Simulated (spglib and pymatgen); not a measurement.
## KTl2MoF6 structure problem

KTl$_{2}$MoF$_{6}$: cubic, a = 9.2668 Å, b = 9.2668 Å, c = 9.2668 Å, α = 90.00°, β = 90.00°, γ = 90.00°.

Question: Give the spacings of the planes (1 1 -2) and (3 -1 -2) and the angle between them.

Answer: d(1 1 -2) = 3.783 Å, d(3 -1 -2) = 2.477 Å, angle between normals 49.1°; both lie in the zone [-1 -1 -1].

Question: Give the spacings of the planes (102) and (130) and the angle between them.

Answer: d(102) = 4.144 Å, d(130) = 2.930 Å, angle between normals 81.9°; both lie in the zone [-6 2 3].

Question: Give the spacings of the planes (1 2 -2) and (021) and the angle between them.

Answer: d(1 2 -2) = 3.089 Å, d(021) = 4.144 Å, angle between normals 72.7°; both lie in the zone [6 -1 2].

Coordinates from mp-560959 of the Materials Project (computed, not measured). Worked out with spglib and pymatgen to 0.01 Å.
